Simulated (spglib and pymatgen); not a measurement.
The cell below is in an arbitrary setting: basis, origin, orientation and order of atoms are not standard.

```yaml
crystal:
  lattice:
    - [-3.02675, -1.03002, 9.07727]
    - [-1.04669, 3.56721, 7.04312]
    - [-10.64598, -0.08119, -10.54639]
  atoms:
    - { symbol: Ga, position: [0.40561, 0.56059, 0.73973] }
    - { symbol: Ga, position: [0.90561, 0.45639, 0.53653] }
    - { symbol: Ga, position: [0.90561, 0.85739, 0.03653] }
    - { symbol: Ga, position: [0.40561, 0.15959, 0.23973] }
    - { symbol: Na, position: [0.40561, 0.63319, 0.52343] }
    - { symbol: Na, position: [0.90561, 0.38379, 0.75283] }
    - { symbol: Na, position: [0.40561, 0.65439, 0.02343] }
    - { symbol: Na, position: [0.90561, 0.36259, 0.25283] }
    - { symbol: O, position: [0.65051, 0.31099, 0.13613] }
    - { symbol: O, position: [0.40561, 0.85419, 0.80003] }
    - { symbol: O, position: [0.40561, 0.27039, 0.65803] }
    - { symbol: O, position: [0.65521, 0.92449, 0.92653] }
    - { symbol: O, position: [0.15051, 0.21619, 0.14013] }
    - { symbol: O, position: [0.65521, 0.67009, 0.42653] }
    - { symbol: O, position: [0.90561, 0.74659, 0.61823] }
    - { symbol: O, position: [0.16071, 0.20199, 0.63613] }
    - { symbol: O, position: [0.15601, 0.42369, 0.92653] }
    - { symbol: O, position: [0.65601, 0.34689, 0.84973] }
    - { symbol: O, position: [0.40561, 0.98659, 0.30003] }
    - { symbol: O, position: [0.15521, 0.84769, 0.84973] }
    - { symbol: O, position: [0.90561, 0.03039, 0.97623] }
    - { symbol: O, position: [0.65051, 0.71219, 0.63613] }
    - { symbol: O, position: [0.66071, 0.70599, 0.14013] }
    - { symbol: O, position: [0.15051, 0.81499, 0.64013] }
    - { symbol: O, position: [0.15521, 0.59329, 0.34973] }
    - { symbol: O, position: [0.90561, 0.16279, 0.47623] }
    - { symbol: O, position: [0.15601, 0.16929, 0.42653] }
    - { symbol: O, position: [0.65601, 0.09249, 0.34973] }
    - { symbol: O, position: [0.66071, 0.30479, 0.64013] }
    - { symbol: O, position: [0.40561, 0.28639, 0.15803] }
    - { symbol: O, position: [0.16071, 0.80079, 0.13613] }
    - { symbol: O, position: [0.90561, 0.73059, 0.11823] }
    - { symbol: Se, position: [0.90561, 0.95449, 0.84393] }
    - { symbol: Se, position: [0.40561, 0.11459, 0.70463] }
    - { symbol: Se, position: [0.90561, 0.90239, 0.57163] }
    - { symbol: Se, position: [0.40561, 0.06249, 0.43233] }
    - { symbol: Se, position: [0.90561, 0.48159, 0.07163] }
    - { symbol: Se, position: [0.90561, 0.97409, 0.34393] }
    - { symbol: Se, position: [0.40561, 0.53539, 0.20463] }
    - { symbol: Se, position: [0.40561, 0.04289, 0.93233] }
```

Problem. Reduce this cell to its standard setting and name the space group.

Solution. Orthorhombic, point group mmm, Pearson symbol oP40; the primitive cell holds 40 atoms. Sites, in one of the equivalent choices of origin:

Space group Pnma (No. 62); a = 12.6942 Å, b = 5.4031 Å, c = 7.9640 Å, α = 90.00°, β = 90.00°, γ = 90.00°

```csv
atom,site,symmetry,x,y,z
Na,4c,.m.,0.3853,0.2500,0.4894
Ga,4c,.m.,0.1016,0.2500,0.2995
Se,4c,.m.,0.0665,0.2500,0.7104
Se,4c,.m.,0.2942,0.2500,0.0098
O,4c,.m.,0.0199,0.2500,0.5080
O,8d,1,0.0020,0.5051,0.2006
O,4c,.m.,0.1619,0.2500,0.0662
O,8d,1,0.2116,0.5004,0.3728
```

The structure is the DFT-relaxed one (GGA, GGA+U or r2SCAN) of Materials Project entry mp-1202879. Analysis: spglib and pymatgen, 0.01 Å.
